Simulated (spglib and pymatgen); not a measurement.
# EuAl4 in I4/mmm

Space group I4/mmm (No. 139); a = 4.336 Å, b = 4.336 Å, c = 11.192 Å, α = 90.00°, β = 90.00°, γ = 90.00°

| atom | site | symmetry | x | y | z |
|---|---|---|---|---|---|
| Eu | 2a | 4/mmm | 0.0000 | 0.0000 | 0.0000 |
| Al | 4d | -4m2 | 0.0000 | 0.5000 | 0.2500 |
| Al | 4e | 4mm | 0.0000 | 0.0000 | 0.3858 |

All Eu atoms are moved by 0.15 Å along [110], the rest is kept.

Q: What space group results, and how do the sites split?

A: Orthorhombic, point group mm2 (order 4, from 16), Pearson symbol oF20. (No energy is implied.) Sites in one of the equivalent settings:

Space group Fmm2 (No. 42); a = c = 6.132 Å, b = 11.192 Å, α = β = γ = 90.00°

| atom | site | symmetry | x | y | z |
|---|---|---|---|---|---|
| Eu | 4a | mm2 | 0.0000 | 0.0000 | 0.0245 |
| Al | 8b | ..2 | 0.2500 | 0.2500 | 0.2500 |
| Al | 8c | m.. | 0.0000 | 0.3858 | 0.0000 |

Coordinates from mp-582799 of the Materials Project (computed, not measured). (spglib and pymatgen; tolerance 0.01 Å.)
